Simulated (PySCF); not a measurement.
Gas-phase reaction: GaI + 2 H ⇌ GaH + HI

Energies from PySCF (xtb for GFN2), thermal terms from the rigid-rotor harmonic-oscillator model, ideal gas at 1 bar. † marks an energy on the PBE0/def2-TZVP geometry and frequencies; other levels use their own. MP2 and CCSD(T) freeze the core. Open shells (unrestricted): H (multiplicity 2); the rest are closed-shell singlets. GFN2 has no spin-polarisation term. B3LYP is the form with VWN-RPA correlation. I: scalar-relativistic def2 core potential, no spin-orbit coupling. Ga: all electrons, no relativistic terms. GaH: computed as isolated molecules; such fragments, hydroxides, amides, oligomers or adducts are transient or little studied in the gas. MP2 isn't extrapolated to the basis-set limit; its ΔH°(298 K) is -191.3 kJ in def2-SVP and -204.7 kJ in def2-TZVPP. CCSD(T) isn't extrapolated to the basis-set limit; its ΔH°(298 K) is -226.8 kJ in def2-SVP and -242.6 kJ in def2-TZVPP. The harmonic model lacks anharmonicity and excited electronic states, which grow with temperature; levels with a mode under 35 cm⁻¹ are left out.

```tsv
level	ΔE electronic, kJ	ΔH°(298 K), kJ	ΔS°(298 K), J/K	ΔG°(1200 K), kJ
B3LYP/def2-TZVP†	-259	-242	-83	-129
CCSD(T)/def2-SVP†	-244	-227	-83	-114
CCSD(T)/def2-TZVPP†	-260	-243	-83	-130
GFN2-xTB	-333	-320	-81	-212
HF/def2-TZVP†	-160	-143	-83	-30
M06-2X/def2-TZVP†	-236	-218	-83	-105
MP2/def2-TZVPP†	-222	-205	-83	-92
r2SCAN/def2-TZVP†	-238	-221	-83	-108
```
ΔH° is lowest at GFN2-xTB and highest at HF/def2-TZVP†. No reference value is set beside these.
